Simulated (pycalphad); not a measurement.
All values are pycalphad results on the COST 507 light-alloy database (1999) (1 atm), not direct measurements. These are 1990s assessments: newer ones move some temperatures and phases. Amounts are mole fractions of atoms.

Alloy Al-17.55Zn (at.%). At 850 K the liquid holds 25.2 and the fcc solid 9.95 at.% Zn; the final invariant liquid holds 88.3 at.%.

**Question.** Use the Scheil equation x_L = x₀ f_L^(k−1) with a constant partition coefficient to estimate the liquid left at the invariant point, and compare with a stepwise Scheil-Gulliver run on the full database.

**Answer.** k = 0.40, so f_L = (88.3/17.55)^(1/(k − 1)) ≈ 0.069. The stepwise run (steps of 2 K), in which k changes along the path, leaves 0.051 at 654 K.
